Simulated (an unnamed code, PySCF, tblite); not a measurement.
Potential energy curve for SiC, triplet. Each curve is given relative to its own lowest point near equilibrium.

```json
[
 {"R / Å": "1.26", "A": "7.396", "B": "17.422", "C": "7.696", "D": "7.649"},
 {"R / Å": "1.36", "A": "3.746", "B": "7.952", "C": "3.975", "D": "3.931"},
 {"R / Å": "1.45", "A": "1.789", "B": "3.475", "C": "1.958", "D": "1.920"},
 {"R / Å": "1.55", "A": "0.598", "B": "1.056", "C": "0.705", "D": "0.677"},
 {"R / Å": "1.61", "A": "0.229", "B": "0.380", "C": "0.299", "D": "0.279"},
 {"R / Å": "1.68", "A": "0.027", "B": "0.041", "C": "0.057", "D": "0.048"},
 {"R / Å": "1.71", "A": "0.000", "B": "0.000", "C": "0.015", "D": "0.009"},
 {"R / Å": "1.75", "A": "0.007", "B": "0.014", "C": "0.000", "D": "0.000"},
 {"R / Å": "1.83", "A": "0.134", "B": "0.183", "C": "0.089", "D": "0.100"},
 {"R / Å": "1.89", "A": "0.299", "B": "0.323", "C": "0.230", "D": "0.248"},
 {"R / Å": "1.98", "A": "0.609", "B": "0.567", "C": "0.519", "D": "0.544"},
 {"R / Å": "2.13", "A": "1.180", "B": "1.083", "C": "1.099", "D": "1.132"},
 {"R / Å": "2.30", "A": "1.800", "B": "1.720", "C": "1.781", "D": "1.813"},
 {"R / Å": "2.58", "A": "2.659", "B": "2.714", "C": "2.638", "D": "2.778"},
 {"R / Å": "2.84", "A": "3.270", "B": "3.503", "C": "3.319", "D": "3.422"},
 {"R / Å": "3.06", "A": "3.662", "B": "4.034", "C": "3.720", "D": "3.765"},
 {"R / Å": "3.42", "A": "4.044", "B": "—", "C": "—", "D": "—"},
 {"R / Å": "3.77", "A": "4.228", "B": "—", "C": "—", "D": "—"},
 {"R / Å": "4.18", "A": "4.341", "B": "—", "C": "—", "D": "—"},
 {"R / Å": "4.55", "A": "4.395", "B": "—", "C": "—", "D": "—"},
 {"R / Å": "5.09", "A": "4.438", "B": "—", "C": "—", "D": "—"},
 {"R / Å": "6.05", "A": "4.446", "B": "—", "C": "—", "D": "—"},
 {"R / Å": "6.95", "A": "4.448", "B": "—", "C": "—", "D": "—"}
]
```

Energies in eV.

Q: Which curve belongs to which method? The methods are GFN2-xTB, 300 K electronic temperature in tblite; SC NEVPT2 on CASSCF(8,8)/cc-pVTZ, frozen core (unnamed code); CCSDT on UHF/cc-pVTZ, frozen core run with the unnamed code; unrestricted B3LYP/6-31G*, spherical d run with PySCF.

A: A is UKS-B3LYP/6-31G*; B is GFN2-xTB; C is NEVPT2; D is UCCSDT.

Dashes: no converged value, or the column stops at the first point that the program doubted or that broke a chosen test of continuity, which isn't proof of a fault.

The unrestricted determinant behind UKS-B3LYP/6-31G* is spin-contaminated at 1.89 to 6.95 Å (<S²> up to 3.0, against 2.00 for a pure triplet). The unrestricted determinant behind UCCSDT is spin-contaminated at 1.45 to 6.95 Å (<S²> up to 3.1, against 2.00 for a pure triplet).
